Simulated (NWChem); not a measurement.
System meant: C$_{3}$H$_{4}$BrF; SMILES FC1(CC1)Br

Input file for NWChem:

```
start job
memory heap 200 mb stack 900 mb global 1100 mb
geometry units angstroms noautosym nocenter noautoz
  F      1.465174    -1.107510     0.000000
  C      0.167823    -0.755462     0.000000
  Br    -0.036662     1.150332     0.000000
  C     -0.779571    -1.602851    -0.760281
  C     -0.779571    -1.602851     0.760281
  H     -1.609203    -1.122887    -1.283957
  H     -0.342758    -2.468400    -1.266350
  H     -1.609203    -1.122887     1.283957
  H     -0.342758    -2.468400     1.266350
end
basis spherical
  * library 6-31g*
end
dft
  xc xtpss03 ctpss03
  iterations 150
end
property
  shielding 6 1 2 3 4 6 7
end
task dft property
```

End of the output:

```
 Vector   36  Occ=0.000000D+00  E= 9.177947D-02
              MO Center= -1.1D+00, -1.4D+00, -3.1D-08, r^2= 4.8D+00
   Bfn.  Coefficient  Atom+Function         Bfn.  Coefficient  Atom+Function
  ----- ------------  ---------------      ----- ------------  ---------------
    66      1.266253  4 C  s                 80      1.266253  5 C  s
    90     -1.027534  6 H  s                 94     -1.027534  8 H  s
    92     -0.754333  7 H  s                 96     -0.754333  9 H  s
    69     -0.475369  4 C  pz                83      0.475369  5 C  pz
    38     -0.275231  3 Br s                 20     -0.227030  2 C  s

 center of mass
 --------------
 x =   0.05815218 y =   0.21919576 z =   0.00000000

 moments of inertia (a.u.)
 ------------------
         824.711486102372           3.142208500778           0.000000000000
           3.142208500778         291.285317378938           0.000000000000
           0.000000000000           0.000000000000         970.097933353584

     Multipole analysis of the density
     ---------------------------------

     L   x y z        total         alpha         beta         nuclear
     -   - - -        -----         -----         ----         -------
     0   0 0 0     -0.000000    -33.000000    -33.000000     66.000000

     1   1 0 0     -0.546110      0.056173      0.056173     -0.658456
     1   0 1 0     -0.664752      0.287008      0.287008     -1.238768
     1   0 0 1     -0.000000     -0.000000     -0.000000      0.000000

     2   2 0 0    -31.049924    -73.096680    -73.096680    115.143436
     2   1 1 0      0.593511     -5.880185     -5.880185     12.353880
     2   1 0 1     -0.000000     -0.000000     -0.000000     -0.000000
     2   0 2 0    -28.412614   -204.035330   -204.035330    379.658045
     2   0 1 1     -0.000000     -0.000000     -0.000000     -0.000000
     2   0 0 2    -29.984155    -38.990883    -38.990883     47.997612

          -----------------------------------------
          Chemical Shielding Tensors (GIAO, in ppm)
          -----------------------------------------

 ------------------------------------------------------------------------
  xtpss03: d2 not coded                    0
 ------------------------------------------------------------------------
 ------------------------------------------------------------------------
  current input line :
    24: task dft property
 ------------------------------------------------------------------------
 ------------------------------------------------------------------------
 This error has not yet been assigned to a category
 ------------------------------------------------------------------------
 For more information see the NWChem manual at https://nwchemgit.github.io

0: xtpss03: d2 not coded:Received an Error in Communication
```

Question: What is wrong, and how is it mended?

Answer: The run crashed. Cause: this functional's second derivatives, which shieldings need, aren't coded here; the fix takes a hybrid GGA instead. This input runs:
```
start job
memory heap 200 mb stack 900 mb global 1100 mb
geometry units angstroms noautosym nocenter noautoz
  F      1.465174    -1.107510     0.000000
  C      0.167823    -0.755462     0.000000
  Br    -0.036662     1.150332     0.000000
  C     -0.779571    -1.602851    -0.760281
  C     -0.779571    -1.602851     0.760281
  H     -1.609203    -1.122887    -1.283957
  H     -0.342758    -2.468400    -1.266350
  H     -1.609203    -1.122887     1.283957
  H     -0.342758    -2.468400     1.266350
end
basis spherical
  F library 6-31g*
  C library 6-31g*
  Br library 6-31g*
  H library 6-31g*
end
dft
  xc pbe0
  iterations 150
end
property
  shielding 6 1 2 3 4 6 7
end
task dft property
```
It converges to -2789.83754 Ha (PBE0/6-31G* (spherical d), GIAO).
